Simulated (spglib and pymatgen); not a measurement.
## NaIn2Au in Cmcm

Space group Cmcm (No. 63); a = 4.512 Å, b = 10.355 Å, c = 7.944 Å, α = 90.00°, β = 90.00°, γ = 90.00°

```json
[
 {"atom": "Na", "site": "4c", "symmetry": "m2m", "x": "0.0000", "y": "0.4299", "z": "0.2500"},
 {"atom": "In", "site": "8f", "symmetry": "m..", "x": "0.0000", "y": "0.1404", "z": "0.0528"},
 {"atom": "Au", "site": "4c", "symmetry": "m2m", "x": "0.0000", "y": "0.7157", "z": "0.2500"}
]
```

Problem. List all atoms of the conventional cell.

Solution. 16 atoms, in fractional coordinates:

```
atom       x       y       z
----  ------  ------  ------
Na    0.0000  0.4299  0.2500
Na    0.0000  0.5701  0.7500
Na    0.5000  0.0701  0.7500
Na    0.5000  0.9299  0.2500
In    0.0000  0.1404  0.0528
In    0.0000  0.1404  0.4472
In    0.0000  0.8596  0.5528
In    0.0000  0.8596  0.9472
In    0.5000  0.3596  0.5528
In    0.5000  0.3596  0.9472
In    0.5000  0.6404  0.0528
In    0.5000  0.6404  0.4472
Au    0.0000  0.2843  0.7500
Au    0.0000  0.7157  0.2500
Au    0.5000  0.2157  0.2500
Au    0.5000  0.7843  0.7500
```

Structure: Materials Project mp-21352, relaxed with DFT. By spglib and pymatgen, symprec 0.01 Å.
